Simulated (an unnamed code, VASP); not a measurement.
# Cross-check of MgO between VASP and the unnamed code

Wanted: the spread between two codes on one cell, functional and k mesh. The cell is taken from a series of VASP runs on this material, whose earlier steps may have relaxed, scaled or displaced it; both programs get it as it stands.

Calculated with the unnamed code; plane waves, with VASP 6.6.1 beside it; relaxation of cell and atoms at LDA and zone-centre phonons at PBEsol.

## Step 1: The structure

It takes space group Fm-3m (No. 225, cubic). The conventional cell has a = 4.146 Å, b = 4.146 Å, c = 4.146 Å, α = 90.00°, β = 90.00°, γ = 90.00°. Mg has 6 O at 2.07 Å nearest. Nearest to O lie 6 Mg at 2.07 Å. Farther neighbours and most contacts between anions are not listed.

## Step 2: unnamed code: relaxation of cell and atoms, LDA

The unnamed code runs on its default PAW (the set named soft_2) files.

The relaxed volume is the usual yardstick between codes: its relative difference is about their pressure difference at one cell divided by the bulk modulus.

The input, input.yaml:

```yaml
crystal:
  lattice:
    - [0.0, 2.0728316201, 2.0728316201]
    - [2.0728316201, 0.0, 2.0728316201]
    - [2.0728316201, 2.0728316201, 0.0]
  atoms:
    - { symbol: Mg, position: [0.0, 0.0, 0.0] }
    - { symbol: O, position: [0.5, 0.5, 0.5] }
hamiltonian:
  xc: lda
  pseudopotentials: { kind: paw }
kpoints:
  mp_grid: { grid: [12, 12, 12] }
scf:
  occupations: { method: gaussian, width: 0.03 }
relax:
  f_tol: 0.01
  max_steps: 60
  cell: { stress_tol: 0.05 }
output:
  forces: true
  stress: true
  write_density: true
  write_potential: true
  elf: true
  volumetric_format: npy
```

The run is started by

```console
> dft run input.yaml --threads 4 --pin off --max-ram 9216MiB --backend cpu --events-out ev --progress --plain --runs-dir out
```

Numbers of over 12 decimals in the logs are rounded to 6 here.

The program printed:

```text
Engine: dft, aarch64-unknown-linux-gnu
Pseudopotentials: kind: paw
Pseudopotential: Mg, paw, valence charge 10, recommended cutoff 420 eV (normal), Mg.paw
Pseudopotential: O, paw, valence charge 6, recommended cutoff 420 eV (normal), O.paw
Functional definition: SPW92
  exchange = slater_x
  correlation = pw_c
Crystal: 2 atoms, lattice volume = 17.812 Å³
Basis set: ecut = 420 eV, 331 PW (Γ)
Bands: 12, of which v1, the nominal top of the filled ones, is band 8 counted from 1 (7 counted from 0)
Symmetry: 48 space group operations
Space group: Fm-3m (ITA 225), of the structure as read, at distance tolerance 2.6e-5 Å
k-points: 72 of 1728
Non-local potential: Mg, projectors of the file, l = 0: 3, l = 1: 2, l = 2: 1
Non-local potential: O, projectors of the file, l = 0: 2, l = 1: 2, l = 2: 1
PAW form: soft (Blöchl's): semilocal exchange-correlation on the pseudo side does not see the compensation charge
PAW frozen core: Mg, regenerated for the run's functional, and the local potential with it (the file was generated under x = pbe(κ = 0.804, μ = 0.219515), c = pbe(β = 0.066725))
PAW frozen core: O, regenerated for the run's functional, and the local potential with it (the file was generated under x = pbe(κ = 0.804, μ = 0.219515), c = pbe(β = 0.066725))
PAW one-centre angular grid: Mg, 110 points (default); XC on 64 Gauss nodes
PAW one-centre angular grid: O, 110 points (default); XC on 64 Gauss nodes
Initial density: superposition of atomic densities (neutral atoms: chi_scale 0, normalization atom), corrected by the library's trained network
Initial wavefunctions: pseudopotential atomic-orbital guess
Functional: x = slater, c = lda
SCF iter   1: F=—  HF=-2460.082199 eV  |F-HF|=—  |Δ(HF+E_count)|=         —  Δρ=1.81e-2  dr2=4.60e-2  ethr=1.77e-3  ⟨swp⟩=5.8  Hψ=5101  notcnv=0
preconditioner: auto → none  [insulator: Δε(μ)=4.981 eV  Ē_g=18.653 eV  σ=0.030 eV  W_gap=1.00  n_scr=8 (ndim 8)  ℏωp=24.9 eV  f_vac=0.000  D(μ)=0.00/eV (n_scr^D=0)  ε∞_Penn≈2.8]
SCF iter   2: F=—  HF=-2460.066469 eV  |F-HF|=—  |Δ(HF+E_count)|=   1.57e-2  Δρ=5.56e-3  dr2=5.04e-3  ethr=2.87e-4  ⟨swp⟩=2.0  Hψ=1718  notcnv=0
SCF iter   3: F=—  HF=-2460.064712 eV  |F-HF|=—  |Δ(HF+E_count)|=   1.76e-3  Δρ=9.38e-4  dr2=8.70e-5  ethr=3.15e-5  ⟨swp⟩=2.4  Hψ=1348  notcnv=0
SCF iter   4: F=—  HF=-2460.064673 eV  |F-HF|=—  |Δ(HF+E_count)|=   3.89e-5  Δρ=7.08e-5  dr2=5.67e-7  ethr=5.44e-7  ⟨swp⟩=1.9  Hψ=1059  notcnv=0
iter 5 did not close the SCF: its close was put off for the readings that it lacked (scf_convergence_deferred on its scf_iter line)
SCF iter   5: F=-2460.064673 eV  HF=-2460.064673 eV  |F-HF|=5.83e-9  |Δ(HF+E_count)|=   1.05e-7  Δρ=1.09e-5  dr2=7.23e-9  ethr=3.54e-9  ⟨swp⟩=2.0  Hψ=1130  notcnv=0
SCF iter   6: F=-2460.064673 eV  HF=-2460.064673 eV  |F-HF|=1.44e-10  |Δ(HF+E_count)|=   6.89e-9  Δρ=1.20e-6  dr2=1.02e-10  ethr=4.52e-11  ⟨swp⟩=5.0  Hψ=4381  notcnv=0
SCF 1 converged in 6 iterations: F = -2460.064673 eV  dr2 = 1.02e-10
  greatest PAW one-centre occupation: 1.000 electrons in one spin orbital (limit 2), on the Mg atom at site 0 (counted from 0), in its partial waves of l = 1
relax step   1: F+E_penalty+E_count = -2460.06467295 eV  Δ(F+E_penalty+E_count) = +0.000e0 eV  max|allowed force component| = 9.088e-30 eV/Å  Δτ_max = 0.0000 Å  P = +1.705 GPa  Ω = 17.812 Å³  (6 SCF iters, dr2 threshold 1.00e-7 eV, accepted)
[...]
relax step   2: F+E_penalty+E_count = -2460.06488348 eV  Δ(F+E_penalty+E_count) = -2.105e-4 eV  max|allowed force component| = 2.656e-29 eV/Å  Δτ_max = 0.0000 Å  P = +0.987 GPa  Ω = 17.881 Å³  energy of the carried Pulay correction = -3.634e-4 eV  (6 SCF iters, dr2 threshold 2.00e-7 eV, accepted)
[...]
relax step   3: F+E_penalty+E_count = -2460.06467626 eV  Δ(F+E_penalty+E_count) = +2.072e-4 eV  max|allowed force component| = 3.205e-30 eV/Å  Δτ_max = 0.0000 Å  P = +0.011 GPa  Ω = 17.975 Å³  energy of the carried Pulay correction = -8.643e-4 eV  (6 SCF iters, dr2 threshold 2.00e-7 eV, accepted)
[...]
relax step   4: F+E_penalty+E_count = -2460.06553593 eV  Δ(F+E_penalty+E_count) = -8.597e-4 eV  max|allowed force component| = 3.879e-30 eV/Å  Δτ_max = 0.0000 Å  P = +0.099 GPa  Ω = 17.975 Å³  stress off target by 9.93e-2 GPa  SCF on the basis re-selected at this cell (its energy is not comparable with the rows above)  (8 SCF iters)
[...]
relax step   5: F+E_penalty+E_count = -2460.06548723 eV  Δ(F+E_penalty+E_count) = +4.870e-5 eV  max|allowed force component| = 2.630e-30 eV/Å  Δτ_max = 0.0000 Å  P = +0.004 GPa  Ω = 17.985 Å³  energy of the carried Pulay correction = -5.182e-5 eV  (7 SCF iters, accepted)
[...]
relax step   6: F+E_penalty+E_count = -2460.06553116 eV  Δ(F+E_penalty+E_count) = -4.393e-5 eV  max|allowed force component| = 4.429e-30 eV/Å  Δτ_max = 0.0000 Å  P = +0.006 GPa  Ω = 17.985 Å³  stress off target by 6.12e-3 GPa  SCF on the basis re-selected at this cell (its energy is not comparable with the rows above)  (7 SCF iters)
basis re-selected at this cell: Δ(F+E_penalty+E_count) = -4.393e-5 eV, ΔP = +0.002 GPa vs the last step (what re-selecting the basis moved, of the pressure what is left beyond the Pulay correction that the steps carried, after the strain that the cell walked since its last selection, with what the two solves' SCF thresholds leave and, on support functions, any second-order correction that the steps lacked; it is no m [...]
SCF converged after 7 iterations
Free energy (F): -2460.065531 eV
Harris-Foulkes:  -2460.065531 eV  (|F-HF|=4.55e-13)
Internal energy: -2460.065531 eV  (E = F + TS)
E sigma→0 (E₀):  -2460.065531 eV
Fermi energy:    10.760042 eV
--- Per-component energies (eV) ---
  E_band       = -287.631010
  E_kinetic    = 255.770316
  E_local      = -1577.233087  (includes V_loc(G=0)·N_el)
  E_nonlocal   = 145.614284
  E_hartree    = 543.359061
  E_xc         = -104.029801
  E_vxc        = -134.277044  (∫ρ·V_xc dr)
  E_paw        = -417.986331  (= ΣΔE_a)
  E_vpaw       = -64.226246  (= ΣTr[D̂ρ^β])
  E_aug_tail   = 0.002646  (compensation charges beyond the density's cutoff)
  E_ewald      = -1305.810019
  E_core_change = 0.247401  (= ΣΔE_core)
  E_smearing   = -0.000000  (= −TS)
  E_closure    = 0.000000  (closes the sum)
  Σ components = -2460.065531   (vs F -2460.065531, Δ=0.00e0)
--- Forces (eV/Å), atoms counted from 1 ---
  atom   1  Mg    -0.00000000     0.00000000     0.00000000
  atom   2  O      0.00000000    -0.00000000     0.00000000
  max |Σ_I F_I| component: 9.02e-30 eV/Å
--- Stress (GPa, compression-positive) ---
        0.006123      -0.000000      -0.000000
       -0.000000       0.006123      -0.000000
       -0.000000      -0.000000       0.006123
  P = ⅓ Tr σ = 0.0061 GPa (0.061 kbar)
--- Band table (eV; the first three rows and the last of 72) ---
  k-point 0: bands = [... 4 lower, -8.9611, 8.2421, 8.2421, 8.2421, 13.2778, 23.9965, 23.9965, 23.9965]
  k-point 1: bands = [... 4 lower, -8.8763, 7.7629, 8.1908, 8.1908, 13.7261, 23.0446, 24.1751, 24.1751]
  k-point 2: bands = [... 4 lower, -8.6360, 6.6886, 8.0536, 8.0536, 14.6769, 21.6885, 24.6026, 24.6026]
  k-point 71: bands = [... 4 lower, -7.1539, 5.1360, 5.1360, 6.3675, 19.9545, 19.9545, 20.5846, 24.0056]
--- Relaxed structure (4 steps of the walk, 4 accepted, 2 SCFs on fresh bases) ---
  F+E_penalty+E_count = -2460.06553116 eV   max|allowed force component| = 4.429e-30 eV/Å   (the final SCF, on the basis selected at the relaxed cell)
  cell:  # Å, volume = 17.9851 Å³
    - [0, 2.079511, 2.079511]
    - [2.079511, 0, 2.079511]
    - [2.079511, 2.079511, 0]
  atoms:
    - { symbol: Mg, position: [0, 0, 0] }
    - { symbol: O, position: [0.5, 0.5, 0.5] }
```

Wall time 2.6 s (4 threads of Arm Neoverse V2, shared host); peak memory 0.27 GiB.

## Step 3: VASP: relaxation of cell and atoms, LDA

The same cell, functional (in two slightly different forms), mesh and smearing now go to VASP, with its own data sets and cutoff.

Lines of VASP's logs that name or quote its potential files are left out.

The input, INCAR:

```
SYSTEM = MgO
PREC = Accurate
ENCUT = 520
EDIFF = 1E-07
NELM = 100
ISMEAR = 0
SIGMA = 0.03
LREAL = .FALSE.
ALGO = Normal
GGA = CA
NBANDS = 10
LORBIT = 11
LWAVE = .FALSE.
LCHARG = .FALSE.
KPAR = 4
IBRION = 2
NSW = 50
ISIF = 3
EDIFFG = -0.002
```

The input, POSCAR:

```
MgO
1.0
    0.0000000000      2.0728316201      2.0728316201
    2.0728316201      0.0000000000      2.0728316201
    2.0728316201      2.0728316201      0.0000000000
Mg O
1 1
Direct
    0.0000000000      0.0000000000      0.0000000000
    0.5000000000      0.5000000000      0.5000000000
```

The input, KPOINTS:

```
Automatic mesh
0
Gamma
12 12 12
0 0 0
```

Potentials, in the order of the species: Mg and O (LDA family, release 64).

The run is started by

```console
> mpirun -np 4 vasp_std
```

The program printed:

```text
[banner, memory and clock lines left out]
running    4 mpi-ranks, on    1 nodes
 distrk:  each k-point on    1 cores,    4 groups
 distr:  one band on    1 cores,    1 groups

 POSCAR found type information on POSCAR MgO
 POSCAR found :  2 types and       2 ions
 LDA part: xc-table for (Slater(with rela. corr.)+CA(PZ))
 , standard interpolation
 POSCAR, INCAR and KPOINTS ok, starting setup
 FFT: planning ... GRIDC
 FFT: planning ... GRID_SOFT
 FFT: planning ... GRID
 WAVECAR not read
 entering main loop
       N       E                     dE             d eps       ncg     rms          rms(c)
DAV:   1     0.107911738235E+02    0.10791E+02   -0.48471E+03  1664   0.715E+02
DAV:   2    -0.145193597137E+02   -0.25311E+02   -0.24977E+02  1618   0.139E+02
DAV:   3    -0.150316462391E+02   -0.51229E+00   -0.51197E+00  1716   0.175E+01
DAV:   4    -0.150327119788E+02   -0.10657E-02   -0.10657E-02  1596   0.893E-01
DAV:   5    -0.150327150168E+02   -0.30380E-05   -0.30380E-05  1636   0.448E-02    0.710E+00
DAV:   6    -0.135074497381E+02    0.15253E+01   -0.87716E+00  1460   0.177E+01    0.219E+00
DAV:   7    -0.134692078534E+02    0.38242E-01   -0.49693E-02  1560   0.218E+00    0.127E+00
DAV:   8    -0.134457468300E+02    0.23461E-01   -0.25972E-02  1464   0.181E+00    0.186E-01
DAV:   9    -0.134455688926E+02    0.17794E-03   -0.18553E-04  1642   0.112E-01    0.126E-01
DAV:  10    -0.134454547799E+02    0.11411E-03   -0.28181E-04  1520   0.154E-01    0.785E-03
DAV:  11    -0.134454540310E+02    0.74890E-06   -0.37053E-06  1562   0.115E-02    0.293E-03
DAV:  12    -0.134454540333E+02   -0.22967E-08   -0.14774E-07  1210   0.281E-03
   1 F= -.13445454E+02 E0= -.13445454E+02  d E =-.134455E+02
 curvature:   0.00 expect dE= 0.000E+00 dE for cont linesearch  0.000E+00
 trial: gam= 0.00000 g(F)=  0.816E-66 g(S)=  0.130E-05 ort = 0.000E+00 (trialstep = 0.100E+01)
 search vector abs. value=  0.130E-05
 bond charge predicted
       N       E                     dE             d eps       ncg     rms          rms(c)
DAV:   1    -0.134454595226E+02   -0.54915E-05   -0.10093E-04  1496   0.863E-02    0.169E-02
DAV:   2    -0.134454545231E+02    0.49994E-05   -0.32465E-05  1518   0.357E-02    0.170E-03
DAV:   3    -0.134454544840E+02    0.39158E-07   -0.37436E-07  1482   0.590E-03
   2 F= -.13445454E+02 E0= -.13445454E+02  d E =-.450674E-06
 trial-energy change:   -0.000000  1 .order   -0.000000   -0.000001    0.000001
 step:   0.6735(harm=  0.6735)  dis= 0.00000  next Energy=   -13.445454 (dE=-0.438E-06)
 reached required accuracy - stopping structural energy minimisation
```

From OUTCAR (step 3):

```text
ion  position               nearest neighbor table
   1  0.000  0.000  0.000-   2 2.07   2 2.07   2 2.07   2 2.07   2 2.07   2 2.07
   2  0.500  0.500  0.500-   1 2.07   1 2.07   1 2.07   1 2.07   1 2.07   1 2.07

  LATTYP: Found a face centered cubic cell.
 ALAT       =     4.1456632402

 Subroutine GETGRP returns: Found 48 space group operations
 (whereof 48 operations were pure point group operations)

The static configuration has the point symmetry O_h .

 Found     72 irreducible k-points:

   k-points           NKPTS =     72   k-points in BZ     NKDIM =     72   number of bands    NBANDS=     10

   dimension x,y,z NGX =    24 NGY =   24 NGZ =   24
   dimension x,y,z NGXF=    48 NGYF=   48 NGZF=   48

   ENCUT  =  520.0 eV  38.22 Ry    6.18 a.u.   5.45  5.45  5.45*2*pi/ulx,y,z

   NELECT =       8.0000    total number of electrons

 k-points in reciprocal lattice and weights: Automatic mesh
   0.00000000  0.00000000  0.00000000       0.001
   0.08333333  0.00000000  0.00000000       0.005
   0.16666667  0.00000000  0.00000000       0.005
   0.25000000  0.00000000  0.00000000       0.005
   0.33333333  0.00000000  0.00000000       0.005
   0.41666667  0.00000000  0.00000000       0.005
   0.50000000  0.00000000  0.00000000       0.002
   0.08333333  0.08333333  0.00000000       0.003
   0.16666667  0.08333333  0.00000000       0.014
[...]
-0.33333333  0.50000000  0.16666667       0.007
  -0.25000000  0.50000000  0.25000000       0.003

 average (electrostatic) potential at core
       1 -34.6028       2 -70.3937

 E-fermi :   3.4306

 k-point     1 :       0.0000    0.0000    0.0000
  band No.  band energies     occupation
      1     -14.0084      2.00000
      2       3.2497      2.00000
      3       3.2497      2.00000
      4       3.2497      2.00000
      5       8.3819      0.00000
      6      19.0316      0.00000
      7      19.0316      0.00000
      8      19.0316      0.00000
      9      23.1820      0.00000
    ...

 k-point     2 :       0.0833    0.0000    0.0000
  band No.  band energies     occupation
      1     -13.9246      2.00000
      2       2.7679      2.00000
      3       3.1969      2.00000
      4       3.1969      2.00000
      5       8.8294      0.00000
      6      18.0817      0.00000
      7      19.2143      0.00000
      8      19.2143      0.00000
      9      24.3617      0.00000
    ...

 k-point     3 :       0.1667    0.0000    0.0000
  band No.  band energies     occupation
      1     -13.6881      2.00000
      2       1.6850      2.00000
      3       3.0563      2.00000
      4       3.0563      2.00000
      5       9.7784      0.00000
      6      16.7288      0.00000
      7      19.6541      0.00000
      8      19.6541      0.00000
      9      23.6543      0.00000
    ...

  Total       -0.0020560     -0.0020560     -0.0020560     -0.0000000      0.0000000     -0.0000000
  in kB       -0.1848731     -0.1848731     -0.1848731     -0.0000000      0.0000000     -0.0000000
  external PRESSURE =      -0.1848731 kB  Pullay stress =       0.0000000 kB

  energy-cutoff  :      520.00
  volume of cell :       17.82
      direct lattice vectors                 reciprocal lattice vectors
     0.000000000  2.073043708  2.073043708    -0.241191248  0.241191248  0.241191248
     2.073043708  0.000000000  2.073043708     0.241191248 -0.241191248  0.241191248
     2.073043708  2.073043708  0.000000000     0.241191248  0.241191248 -0.241191248

 POSITION                                       TOTAL-FORCE (eV/Angst)
 -----------------------------------------------------------------------------------
      4.14609      2.07304      2.07304         0.000000     -0.000000      0.000000
      2.07304      2.07304      2.07304        -0.000000      0.000000     -0.000000
 -----------------------------------------------------------------------------------
    total drift:                               -0.000000     -0.000000      0.000000

  FREE ENERGIE OF THE ION-ELECTRON SYSTEM (eV)
  ---------------------------------------------------
  free  energy   TOTEN  =       -13.4454544840 eV

  energy  without entropy=      -13.4454544840  energy(sigma->0) =      -13.44545448

 reached required accuracy - stopping structural energy minimisation

 total charge
# of ion       s       p       d       tot
------------------------------------------
    1        0.161   0.204   0.090   0.455
    2        1.531   3.565   0.000   5.096
--------------------------------------------------
tot          1.692   3.769   0.090   5.551

[... 3 further parts left out ...]
```

## Step 4: Differences

Known differences besides the potentials themselves: the two LDA forms differ slightly; both relaxations stop at a tolerance, which leaves soft axes loose, and VASP keeps its plane-wave basis; the data sets hold 16 valence electrons in the unnamed code (default PAW (the set named soft_2) files) and 8 in VASP; the cutoff is 420 eV in the unnamed code and 520 eV in VASP; VASP's log shows a relativistic correction to its local exchange, the unnamed code's none; the unnamed code adds a Pulay correction to the stress that steers its cell, VASP none. Total energies have different zeros and are not compared.

The two programs side by side:

```tsv
quantity	unnamed code	VASP	difference
volume (Å³)	17.99	17.82	+0.94 %
edge a after relaxation, in the typed setting (Å)	2.941	2.932	+0.31 %
```

The walks stopped with 0.01 GPa left in the unnamed code and -0.02 GPa in VASP; each walk ends within a tolerance, so the volume difference is uncertain by about these residues over the bulk modulus, most in soft cells.

(Continued in part 2 of 2.)

[Lines on the potential files, build, host, timing and source positions are cut from VASP's logs without a mark.]

[Logs are printed without paths, hosts, clocks, repeated set-up lines and the standing remarks that a program may print on its own settings, such as how far it seeks lower states.]

[Hosts, paths, dates, database ids (printed as entryN), source tags and the programs' standing remarks are cut or masked in the printed files.]
